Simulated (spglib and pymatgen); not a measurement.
## Ca$_{7}$NbSi$_{2}$N$_{9}$: one structure

An unreduced description of a crystal follows.

```cif
data_Ca14N18Nb2Si4
_chemical_formula_sum 'Ca14 N18 Nb2 Si4'
_space_group_name_H-M_alt 'P 1'
_space_group_IT_number 1
_cell_length_a 6.06582
_cell_length_b 10.69895
_cell_length_c 14.62089
_cell_angle_alpha 42.966
_cell_angle_beta 66.818
_cell_angle_gamma 57.456
loop_
_space_group_symop_operation_xyz
  'x, y, z'
loop_
_atom_site_label
_atom_site_type_symbol
_atom_site_fract_x
_atom_site_fract_y
_atom_site_fract_z
_atom_site_occupancy
Ca1 Ca 0.51912 0.44053 0.14142 1
Ca2 Ca 0.86032 0.75943 0.16202 1
Ca3 Ca 0.51912 0.78553 0.79642 1
Ca4 Ca 0.37182 0.91933 0.96892 1
Ca5 Ca 0.16442 0.11513 0.14102 1
Ca6 Ca 0.36302 0.27693 0.64102 1
Ca7 Ca 0.86032 0.14563 0.77582 1
Ca8 Ca 0.00832 0.29573 0.29642 1
Ca9 Ca 0.15562 0.81693 0.46892 1
Ca10 Ca 0.36302 0.62113 0.29682 1
Ca11 Ca 0.00832 0.95073 0.64142 1
Ca12 Ca 0.66712 0.59063 0.66202 1
Ca13 Ca 0.16442 0.45933 0.79682 1
Ca14 Ca 0.66712 0.97683 0.27582 1
N1 N 0.96732 0.53443 0.46892 1
N2 N 0.15412 0.78543 0.96892 1
N3 N 0.56012 0.20183 0.96892 1
N4 N 0.80752 0.11193 0.31692 1
N5 N 0.26652 0.10863 0.60952 1
N6 N 0.80752 0.80793 0.62092 1
N7 N 0.04962 0.24933 0.81952 1
N8 N 0.47782 0.78573 0.31952 1
N9 N 0.37332 0.95083 0.46892 1
N10 N 0.47782 0.48693 0.61832 1
N11 N 0.04962 0.95053 0.11832 1
N12 N 0.26092 0.34643 0.10952 1
N13 N 0.26652 0.38983 0.32832 1
N14 N 0.71992 0.92833 0.81692 1
N15 N 0.71992 0.62433 0.12092 1
N16 N 0.26092 0.62763 0.82832 1
N17 N 0.75832 0.37723 0.96892 1
N18 N 0.76912 0.35903 0.46892 1
Nb1 Nb 0.54652 0.05623 0.46892 1
Nb2 Nb 0.98092 0.68003 0.96892 1
Si1 Si 0.64932 0.55603 0.46892 1
Si2 Si 0.08242 0.34043 0.46892 1
Si3 Si 0.87812 0.18023 0.96892 1
Si4 Si 0.44502 0.39583 0.96892 1
```

What is the symmetry of this crystal? Give space group, standard cell and sites.

Monoclinic, point group 2/m, Pearson symbol mP38; the primitive cell holds 38 atoms. Sites, in one of the equivalent choices of origin:

Space group P2₁/m (No. 11); a = 6.066 Å, b = 9.965 Å, c = 9.024 Å, α = γ = 90.00°, β = 91.97°

```csv
atom,site,symmetry,x,y,z
Ca,4f,1,0.5690,0.0569,0.1656
Ca,4f,1,0.2497,0.0775,0.5051
Ca,2e,m,0.0907,0.2500,0.1988
Ca,4f,1,0.0698,0.5779,0.1691
Nb,2e,m,0.7209,0.2500,0.4381
Si,2e,m,0.6765,0.7500,0.0621
Si,2e,m,0.4590,0.7500,0.2777
N,4f,1,0.2323,0.1006,0.0182
N,2e,m,0.2463,0.2500,0.7409
N,4f,1,0.8856,0.0980,0.3418
N,4f,1,0.3661,0.6094,0.3689
N,2e,m,0.4423,0.2500,0.3327
N,2e,m,0.3801,0.7500,0.0837
```

Structure: Materials Project mp-567722, relaxed with DFT. By spglib and pymatgen, symprec 0.01 Å.
